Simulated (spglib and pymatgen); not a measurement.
CsBrF6: one structure

CsBrF₆: trigonal, a = 7.8363 Å, b = 7.8363 Å, c = 7.9608 Å, α = 90.00°, β = 90.00°, γ = 120.00°.

Question: Give the spacings of the planes (1 -1 2) and (1 -2 3) and the angle between them.

Answer: d(1 -1 2) = 3.433 Å, d(1 -2 3) = 2.197 Å, angle between normals 16.3°; both lie in the zone [1 -1 -1].

Question: Give the spacings of the planes (321) and (132) and the angle between them.

Answer: d(321) = 1.528 Å, d(132) = 1.702 Å, angle between normals 25.8°; both lie in the zone [1 -5 7].

Question: Compute d for (-1 1 1) and (133) and their interplanar angle.

Answer: d(-1 1 1) = 5.165 Å, d(133) = 1.535 Å, angle between normals 56.8°; both lie in the zone [0 1 -1].

The structure is the DFT-relaxed one (GGA, GGA+U or r2SCAN) of Materials Project entry mp-541226. By spglib and pymatgen, symprec 0.01 Å.
